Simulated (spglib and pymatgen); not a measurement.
Space group Fm-3m (No. 225); a = b = c = 14.4703 Å, α = β = γ = 90.00°

```tsv
atom	site	symmetry	x	y	z
Ce	24e	4m.m	0.0000	0.0000	0.2037
Mg	32f	.3m	0.1709	0.1709	0.1709
Mg	32f	.3m	0.3790	0.3790	0.3790
Mg	24d	m.mm	0.0000	0.2500	0.2500
Mg	4b	m-3m	0.5000	0.5000	0.5000
Si	4a	m-3m	0.0000	0.0000	0.0000
```

Problem. How many optical modes are there at Γ, of which symmetry, and which show in IR and Raman spectra?

Solution. Point group m-3m, 30 atoms in the primitive cell, 90 modes. Γ = 3A1g + 3Eg + 3T1g + 5T2g + 3A2u + 3Eu + 11T1u + 5T2u. Acoustic: T1u. IR active: 10T1u. Raman active: 3A1g + 3Eg + 5T2g. Silent: 3T1g + 3A2u + 3Eu + 5T2u. (Labels as in phonopy's character tables, standard setting.)

The structure is the DFT-relaxed one (GGA, GGA+U or r2SCAN) of Materials Project entry mp-1192551. Analysis: spglib and pymatgen, 0.01 Å.
